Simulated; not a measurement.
# What each level gives and costs: BiAsPbO5 (P1, 16 atoms in the cell)

Cell: a = 7.2667 Å, b = 7.2667 Å, c = 7.2426 Å, α = 110.01°, β = 110.01°, γ = 45.54°.

Program: an electronic-structure code, default PAW files made with PBE; each row names its functional.

Base settings: basis.ecutwfc = 420 eV; kpoints.mp_grid.grid = 2 2 2; hamiltonian.xc = hse06; hamiltonian.pseudopotentials = {kind: paw} (the program's default PAW files); scf.occupations.method = fixed.

Differences are taken from HSE06, a reference of convenience: it is no measurement, and no ranking of the functionals follows.

Core times come from one kind of shared machine and are given to one figure; runs under 30 s give none.

The starting cell comes from a database of computed structures (which also holds hypothetical and non-ambient phases and stackings), without a prior relaxation at this level. Its atoms were displaced at random from the sites of space group no. 12. Spin-orbit coupling is off. In the base run, with a pressure of about -6 GPa the cell is away from its equilibrium volume at this level. In the base run, forces exceed 1 eV/Å. The program's pressure includes its estimate of the finite-basis (Pulay) stress.

```
level   gap on the mesh less reference (eV)  pressure less reference (GPa)  largest difference in the force on any atom (eV/Å)  core time / reference (rough)
------  -----------------------------------  -----------------------------  --------------------------------------------------  -----------------------------
PBEsol                               -1.325                           1.05                                               0.763                              –
PBE0                                  0.721                          -0.12                                               0.006                              1
HSE06                                 0.000                           0.00                                               0.000                              1
```

PBEsol ran in under 30 s, against roughly 400 s for HSE06.

Keys are those of the program.
